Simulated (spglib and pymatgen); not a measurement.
This cell was written in a non-standard basis with a shifted origin.

```yaml
crystal:
  lattice:
    - [1.13829, -2.73066, 7.23541]
    - [0.00000, -5.46133, 0.00000]
    - [2.72884, 2.73066, 0.00000]
  atoms:
    - { symbol: C, position: [0.43327, 0.07124, 0.44192] }
    - { symbol: C, position: [0.78123, 0.31683, 0.79078] }
    - { symbol: C, position: [0.28123, 0.17365, 0.29078] }
    - { symbol: C, position: [0.93327, 0.41834, 0.94192] }
    - { symbol: Co, position: [0.70274, 0.87280, 0.32309] }
    - { symbol: Co, position: [0.20274, 0.22848, 0.82309] }
    - { symbol: La, position: [0.50980, 0.51035, 0.39977] }
    - { symbol: La, position: [0.00980, 0.86055, 0.89977] }
```

Find the space group, the conventional cell and the occupied Wyckoff positions.

Monoclinic, point group m, Pearson symbol mS16; the primitive cell holds 8 atoms. Sites, in one of the equivalent choices of origin:

Space group Cc (No. 9); a = 5.458 Å, b = 5.461 Å, c = 7.408 Å, α = γ = 90.00°, β = 102.40°

| atom | site | symmetry | x | y | z |
|---|---|---|---|---|---|
| La | 4a | 1 | 0.4987 | 0.5749 | 0.0023 |
| Co | 4a | 1 | 0.0568 | 0.5722 | 0.1952 |
| C | 4a | 1 | 0.3299 | 0.1784 | 0.7737 |
| C | 4a | 1 | 0.4815 | 0.0765 | 0.9258 |

Structure: Materials Project mp-1078624, relaxed with DFT. Worked out with spglib and pymatgen to 0.01 Å.
